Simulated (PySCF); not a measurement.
Gas-phase reaction: SiHF + SiF4 = 2 SiF2 + HF

Energies from PySCF, thermal terms from the rigid-rotor harmonic-oscillator model, ideal gas at 1 bar. † marks an energy on the PBE0/def2-TZVP geometry and frequencies; other levels use their own. 6-31G* has spherical d functions here. All species are closed-shell singlets. B3LYP is the form with VWN-RPA correlation. SiHF: computed as isolated molecules; such fragments, hydroxides, amides, oligomers or adducts are transient or little studied in the gas. The harmonic model lacks anharmonicity and excited electronic states, which grow with temperature; levels with a mode under 35 cm⁻¹ are left out.

ΔH° and ΔS° at 298 K: B3LYP/def2-TZVP† 216 kJ, 165 J/K; HF/6-31G* 285 kJ, 166 J/K; HF/def2-TZVP† 273 kJ, 165 J/K; M06-2X/def2-TZVP† 244 kJ, 165 J/K; PBE0/def2-QZVP† 223 kJ, 165 J/K.

### Question
With the heat capacities included, give log10 K (1 bar) at 600, 1000, 1400, 2000, 2500 K from B3LYP/def2-TZVP†, HF/6-31G*, HF/def2-TZVP†, M06-2X/def2-TZVP†, PBE0/def2-QZVP†.

### Answer
```tsv
T (K)	B3LYP/def2-TZVP†	HF/6-31G*	HF/def2-TZVP†	M06-2X/def2-TZVP†	PBE0/def2-QZVP†
600	-10.2	-16.1	-15.2	-12.6	-10.8
1000	-2.7	-6.2	-5.7	-4.2	-3.1
1400	0.4	-2.1	-1.7	-0.6	0.1
2000	2.7	1.0	1.2	1.9	2.5
2500	3.7	2.4	2.5	3.1	3.5
```
